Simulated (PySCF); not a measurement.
Gas-phase reaction: CH3SiH3 + SiH3 ⇌ CH4 + Si2H5

Method: PySCF energies plus ideal-gas RRHO corrections (1 bar). † marks an energy on the PBE0/def2-TZVP geometry and frequencies; other levels use their own. MP2 and CCSD(T) freeze the core. 6-31G* has spherical d functions here. Open shells (unrestricted): SiH3 (multiplicity 2), Si2H5 (multiplicity 2); the rest are closed-shell singlets. B3LYP is the form with VWN-RPA correlation. Si2H5: computed as isolated molecules; such fragments, hydroxides, amides, oligomers or adducts are transient or little studied in the gas. MP2 isn't extrapolated to the basis-set limit; its ΔH°(298 K) is -9.0 kJ in def2-SVP and -8.0 kJ in def2-TZVPP. CCSD(T) isn't extrapolated to the basis-set limit; its ΔH°(298 K) is -14.1 kJ in def2-SVP and -14.0 kJ in def2-TZVPP. The harmonic model lacks anharmonicity and excited electronic states, which grow with temperature; levels with a mode under 35 cm⁻¹ are left out. Internal rotation in CH3SiH3, Si2H5 is treated as a harmonic vibration of one conformer, which makes the entropy rough.

ΔH° and ΔS° at 298 K: B3LYP/6-31G* -23 kJ, 5 J/K; CCSD(T)/def2-TZVPP† -14 kJ, 6 J/K; HF/def2-TZVP† -4 kJ, 6 J/K; MP2/def2-SVP† -9 kJ, 6 J/K.

Question: With the heat capacities included, give log10 K (1 bar) at 600, 800, 1000, 1200, 1800 K from B3LYP/6-31G*, CCSD(T)/def2-TZVPP†, HF/def2-TZVP†, MP2/def2-SVP†.

Answer: 
```
T (K)  B3LYP/6-31G*  CCSD(T)/def2-TZVPP†  HF/def2-TZVP†  MP2/def2-SVP†
-----  ------------  -------------------  -------------  -------------
600             2.3                  1.5            0.7            1.1
800             1.8                  1.3            0.6            0.9
1000            1.5                  1.1            0.5            0.8
1200            1.3                  0.9            0.5            0.7
1800            0.9                  0.7            0.4            0.6
```
